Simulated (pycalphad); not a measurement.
An equivalent pycalphad script:

```python
from pycalphad import Database, equilibrium, calculate, variables as v
import numpy as np
db = Database('COST507.tdb')
comps = ['AL', 'W', 'VA']
phases = ['AL12W', 'AL2W', 'AL4W', 'AL5W', 'AL77W23', 'AL7W3', 'BCC_A2', 'FCC_A1', 'LIQUID']
eq = equilibrium(db, comps, phases, {v.X('W'): 0.822, v.T: np.arange(3050, 499, -100), v.P: 101325, v.N: 1}, output=['HM', 'SM'])
```

All values are pycalphad results on the COST 507 light-alloy database (1999) (1 atm), not direct measurements. No gas phase is included, though pure Al would boil below 3050 K. The data set is of 1999 and partly superseded. Amounts are mole fractions of atoms. Diffusion is slow at the low end, where real alloys seldom reach equilibrium.

Results at three of the temperatures:

```
T = 2450.00 K, P = 101325 Pa, N = 1 mol of atoms
G = -163515 J/mol, H = 64677 J/mol, S = 93.14 J/(mol K)  (SER reference)
chemical potentials (J/mol): Al -177435, W -160501
phase             fraction      x(Al)       x(W)
BCC_A2              0.8162     0.0628     0.9372
LIQUID              0.1838     0.6895     0.3105
```

```
T = 1350.00 K, P = 101325 Pa, N = 1 mol of atoms
G = -71347 J/mol, H = 26908 J/mol, S = 72.78 J/(mol K)  (SER reference)
chemical potentials (J/mol): Al -76328, W -70268
phase             fraction      x(Al)       x(W)
BCC_A2              0.9186     0.1229     0.8771
AL4W                0.0814     0.8000     0.2000
```

```
T = 850.00 K, P = 101325 Pa, N = 1 mol of atoms
G = -38121 J/mol, H = 12203 J/mol, S = 59.20 J/(mol K)  (SER reference)
chemical potentials (J/mol): Al -45188, W -36591
phase             fraction      x(Al)       x(W)
BCC_A2              0.8411     0.0605     0.9395
AL4W                0.1589     0.8000     0.2000
```

Changes of the phase set, refined by bisection:

```json
[
 {"T (K)": "1925.6", "phases above": "bcc + liquid", "phases below": "AL2W + bcc"},
 {"T (K)": "1602.6", "phases above": "AL2W + bcc", "phases below": "AL7W3 + bcc"},
 {"T (K)": "1580.0", "phases above": "AL7W3 + bcc", "phases below": "AL77W23 + bcc"},
 {"T (K)": "1571.0", "phases above": "AL77W23 + bcc", "phases below": "AL4W + bcc"}
]
```

Database names, with the compositions (at.%) that they take in these runs: AL2W: Al 67 W 33; AL4W: Al 80 W 20. BCC_A2 is bcc.
